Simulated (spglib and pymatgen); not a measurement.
```cif
data_Ce8Ge16Pt8
_chemical_formula_sum 'Ce8 Ge16 Pt8'
_space_group_name_H-M_alt 'Immm'
_space_group_IT_number 71
_space_group_name_Hall '-I 2 2'
_cell_length_a 4.45225
_cell_length_b 8.79258
_cell_length_c 16.57840
_cell_angle_alpha 90.000
_cell_angle_beta 90.000
_cell_angle_gamma 90.000
loop_
_atom_site_label
_atom_site_type_symbol
_atom_site_symmetry_multiplicity
_atom_site_Wyckoff_symbol
_atom_site_fract_x
_atom_site_fract_y
_atom_site_fract_z
_atom_site_occupancy
Ce1 Ce 4 g 0.00000 0.25310 0.00000 1
Ce2 Ce 4 j 0.00000 0.50000 0.20352 1
Ge1 Ge 4 j 0.50000 0.00000 0.07340 1
Ge2 Ge 4 i 0.00000 0.00000 0.42562 1
Ge3 Ge 8 l 0.00000 0.15043 0.19811 1
Pt1 Pt 8 l 0.00000 0.25322 0.34989 1
```

Compute the powder pattern for Cu Kα radiation (λ = 1.54184 Å).

Simulated powder pattern, Cu Kα, λ = 1.54184 Å (kinematic, ideal powder, no thermal factors, no anomalous dispersion; the 30 strongest lines at most, above 1 %, up to 2θ = 90°):

```json
[
 {"2θ (°)": "10.67", "I/Imax (%)": "15", "hkl": "(002)"},
 {"2θ (°)": "20.20", "I/Imax (%)": "18", "hkl": "(020)"},
 {"2θ (°)": "20.66", "I/Imax (%)": "8.4", "hkl": "(101)"},
 {"2θ (°)": "25.70", "I/Imax (%)": "16", "hkl": "(103)"},
 {"2θ (°)": "29.62", "I/Imax (%)": "5.6", "hkl": "(024)"},
 {"2θ (°)": "32.40", "I/Imax (%)": "11", "hkl": "(006)"},
 {"2θ (°)": "32.90", "I/Imax (%)": "100", "hkl": "(123)"},
 {"2θ (°)": "33.70", "I/Imax (%)": "36", "hkl": "(105)"},
 {"2θ (°)": "34.64", "I/Imax (%)": "7.9", "hkl": "(033)"},
 {"2θ (°)": "36.71", "I/Imax (%)": "6.4", "hkl": "(130)"},
 {"2θ (°)": "38.34", "I/Imax (%)": "9.5", "hkl": "(132)"},
 {"2θ (°)": "38.48", "I/Imax (%)": "31", "hkl": "(026)"},
 {"2θ (°)": "40.52", "I/Imax (%)": "37", "hkl": "(200)"},
 {"2θ (°)": "41.06", "I/Imax (%)": "18", "hkl": "(040)"},
 {"2θ (°)": "41.11", "I/Imax (%)": "5.5", "hkl": "(035)"},
 {"2θ (°)": "43.27", "I/Imax (%)": "6.8", "hkl": "(107)"},
 {"2θ (°)": "46.39", "I/Imax (%)": "5.6", "hkl": "(141)"},
 {"2θ (°)": "48.19", "I/Imax (%)": "8.7", "hkl": "(127)"},
 {"2θ (°)": "48.57", "I/Imax (%)": "8.8", "hkl": "(028)"},
 {"2θ (°)": "49.07", "I/Imax (%)": "21", "hkl": "(143)"},
 {"2θ (°)": "52.81", "I/Imax (%)": "5.7", "hkl": "(206)"},
 {"2θ (°)": "53.86", "I/Imax (%)": "10", "hkl": "(109)"},
 {"2θ (°)": "57.12", "I/Imax (%)": "20", "hkl": "(226)"},
 {"2θ (°)": "59.06", "I/Imax (%)": "13", "hkl": "(240)"},
 {"2θ (°)": "65.05", "I/Imax (%)": "7.3", "hkl": "(228)"},
 {"2θ (°)": "68.91", "I/Imax (%)": "12", "hkl": "(323)"},
 {"2θ (°)": "69.19", "I/Imax (%)": "6.1", "hkl": "(1 2 11)"},
 {"2θ (°)": "69.66", "I/Imax (%)": "17", "hkl": "(163)"},
 {"2θ (°)": "69.90", "I/Imax (%)": "7.5", "hkl": "(149)"},
 {"2θ (°)": "79.90", "I/Imax (%)": "5.1", "hkl": "(343)"}
]
```

The structure is the DFT-relaxed one (GGA, GGA+U or r2SCAN) of Materials Project entry mp-1189580. By spglib and pymatgen, symprec 0.01 Å.
